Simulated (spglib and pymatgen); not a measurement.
```cif
data_Ba6F3N3
_chemical_formula_sum 'Ba6 N3 F3'
_space_group_name_H-M_alt 'R-3m :H'
_space_group_IT_number 166
_space_group_name_Hall '-R 3 2"'
_cell_length_a 4.02164
_cell_length_b 4.02164
_cell_length_c 20.02531
_cell_angle_alpha 90.000
_cell_angle_beta 90.000
_cell_angle_gamma 120.000
loop_
_atom_site_label
_atom_site_type_symbol
_atom_site_symmetry_multiplicity
_atom_site_Wyckoff_symbol
_atom_site_fract_x
_atom_site_fract_y
_atom_site_fract_z
_atom_site_occupancy
Ba1 Ba 6 c 0.00000 0.00000 0.24236 1
N1 N 3 b 0.00000 0.00000 0.50000 1
F1 F 3 a 0.00000 0.00000 0.00000 1
```

**Question.** How many optical modes are there at Γ, of which symmetry, and which show in IR and Raman spectra?

**Answer.** Point group -3m, 4 atoms in the primitive cell, 12 modes. Γ = A1g + Eg + 3A2u + 3Eu. Acoustic: A2u + Eu. IR active: 2A2u + 2Eu. Raman active: A1g + Eg. Silent: none. (Labels as in phonopy's character tables, standard setting.)

Coordinates from mp-1018096 of the Materials Project (computed, not measured). (spglib and pymatgen; tolerance 0.01 Å.)
